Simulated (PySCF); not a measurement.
Gas-phase reaction: 2 WCl6 + 3 O2 ⇌ 2 WO3 + 6 Cl2

Method: PySCF energies plus ideal-gas RRHO corrections (1 bar). † marks an energy on the PBE0/def2-TZVP geometry and frequencies; other levels use their own. MP2 freezes the core. Open shells (unrestricted): O2 (multiplicity 3); the rest are closed-shell singlets. W: scalar-relativistic def2 core potential, no spin-orbit coupling. MP2 isn't extrapolated to the basis-set limit.

BLYP/def2-TZVP† gives ΔH°(298 K) = 309 kJ.

Problem. What do PBE/def2-TZVP†, PBE/def2-SVP, MP2/def2-TZVPP† give?

Solution. PBE/def2-TZVP†: 431 kJ; PBE/def2-SVP: 615 kJ; MP2/def2-TZVPP†: 351 kJ. For scale, ΔH°(298 K) is 309 kJ at this level, 434 kJ at ωB97M-V/def2-TZVP†, and runs from 309 to 683 kJ over the 17 levels computed.
